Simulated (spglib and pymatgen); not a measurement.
```cif
data_C6Li
_chemical_formula_sum 'Li1 C6'
_space_group_name_H-M_alt 'P6/mmm'
_space_group_IT_number 191
_space_group_name_Hall '-P 6 2'
_cell_length_a 4.30693
_cell_length_b 4.30693
_cell_length_c 3.64950
_cell_angle_alpha 90.000
_cell_angle_beta 90.000
_cell_angle_gamma 120.000
loop_
_atom_site_label
_atom_site_type_symbol
_atom_site_symmetry_multiplicity
_atom_site_Wyckoff_symbol
_atom_site_fract_x
_atom_site_fract_y
_atom_site_fract_z
_atom_site_occupancy
Li1 Li 1 a 0.00000 0.00000 0.00000 1
C1 C 6 k 0.33361 0.33361 0.50000 1
```

### Question
Describe the stacking of atomic layers parallel to (101) and the surface mesh of an ideal cut.

### Answer
Surface mesh 4.307 Å × 5.645 Å, angle 112.4°, area 22.48 Å². The stacking repeats (up to a lateral shift) every 2.609 Å. Layers (atoms within 0.1 Å grouped), per mesh:

```
layer  height (Å)  atoms  gap to next (Å)
-----  ----------  -----  ---------------
1            0.00     C2             0.87
2            0.87     C2             0.43
3            1.30     Li             0.43
4            1.74     C2             0.87
```

Coordinates from mp-1001581 of the Materials Project (computed, not measured). (spglib and pymatgen; tolerance 0.01 Å.)
